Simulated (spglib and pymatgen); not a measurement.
# TlCl in Fm-3m

Space group Fm-3m (No. 225); a = b = c = 6.4391 Å, α = β = γ = 90.00°

```json
[
 {"atom": "Tl", "site": "4a", "symmetry": "m-3m", "x": "0.0000", "y": "0.0000", "z": "0.0000"},
 {"atom": "Cl", "site": "4b", "symmetry": "m-3m", "x": "0.5000", "y": "0.5000", "z": "0.5000"}
]
```

Q: How many optical modes are there at Γ, of which symmetry, and which show in IR and Raman spectra?

A: Point group m-3m, 2 atoms in the primitive cell, 6 modes. Γ = 2T1u. Acoustic: T1u. IR active: T1u. Raman active: none. Silent: none. (Labels as in phonopy's character tables, standard setting.)

Q: Which tensor components does the point group allow?

A: 
```
Item                                                                                   Result
------------------------  -------------------------------------------------------------------
Point group                                                                              m-3m
Centre of inversion                                                                       yes
Chiral (Sohncke) group                                                                     no
Spontaneous polarisation                                                            forbidden
Dielectric tensor                                       1 independent; non-zero ε11, ε22, ε33
Piezoelectric tensor                                                                 all zero
Elastic tensor            3 independent; non-zero C11, C12, C13, C22, C23, C33, C44, C55, C66
```

(Cartesian frame: a along x, b in the xy plane; Voigt indices.)

The structure is the DFT-relaxed one (GGA, GGA+U or r2SCAN) of Materials Project entry mp-569639. By spglib and pymatgen, symprec 0.01 Å.
